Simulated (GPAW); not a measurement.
GPAW 25.7.0, DFT, PBE, atomic orbitals dzp, PAW datasets of gpaw-data 1.0.1: CdHg4Se5 (from the phase in space group 119, mp-1226731) (Se5CdHg4), 10 atoms. Basis and mesh were picked for this test and aren't claimed converged.

* **cell**: 15.96, 15.96, 15.96 Å; 164, 164, 22.6°
* **task**: scf
* **mode.name**: lcao
* **h**: 0.2 Å
* **basis**: dzp
* **xc**: PBE
* **k mesh**: 6×6×6
* **kpts.gamma**: true
* **occupations.name**: fermi-dirac
* **occupations.width**: 0.02 eV
* **convergence.density (electrons an electron)**: 1e-05
* **maxiter**: 150
* **parallel.kpt**: 2
* **parallel.band**: 1
* **parallel.domain**: 1
* **parallel.sl_auto**: false
* **parallel.augment_grids**: true
* **mixer.method**: separate (default)
* **convergence.energy (eV an electron)**: 0.0005 (default)
* **k-points after symmetry**: 30
* **bands**: 73
* **electrons**: 114
* **coarse grid**: 20*20*20
* **symmetry operations**: 8

One run each.

All on 2 ranks. Base settings, kept where nothing else is said: mixer.beta = 0.05 (default), mixer.nmaxold = 5 (default), mixer.weight = 50 (default), mixer.backend = pulay (default). The settings tried:
- mixer.beta = 0.2, mixer.nmaxold = 8, mixer.weight = 10
- mixer.beta = 0.1, mixer.nmaxold = 3, mixer.weight = 1
- the base settings
- mixer.backend = broyden
- mixer.beta = 0.1
- mixer.beta = 0.4, mixer.nmaxold = 8, mixer.weight = 1
- mixer.beta = 0.3, mixer.nmaxold = 3, mixer.weight = 1
- mixer.beta = 0.02, mixer.weight = 100
- mixer.backend = fft

Question: Name the extremes by SCF iterations: fewest, most, and any that don't converge.

Answer: Fewest SCF iterations, with those close behind: mixer.beta = 0.2, mixer.nmaxold = 8, mixer.weight = 10 (14); mixer.beta = 0.4, mixer.nmaxold = 8, mixer.weight = 1 (17). Most among those that reach the base run's result: mixer.beta = 0.02, mixer.weight = 100 (64). All converged.

```
setting                                                 SCF iterations        end
------------------------------------------------------  --------------  ---------
mixer.beta = 0.2, mixer.nmaxold = 8, mixer.weight = 10              14  converged
mixer.beta = 0.4, mixer.nmaxold = 8, mixer.weight = 1               17  converged
mixer.beta = 0.3, mixer.nmaxold = 3, mixer.weight = 1               20  converged
mixer.beta = 0.1                                                    22  converged
the base settings                                                   34  converged
mixer.beta = 0.1, mixer.nmaxold = 3, mixer.weight = 1               34  converged
mixer.backend = broyden                                             36  converged
mixer.backend = fft                                                 38  converged
mixer.beta = 0.02, mixer.weight = 100                               64  converged
```

5 planned settings were not run, for want of time.
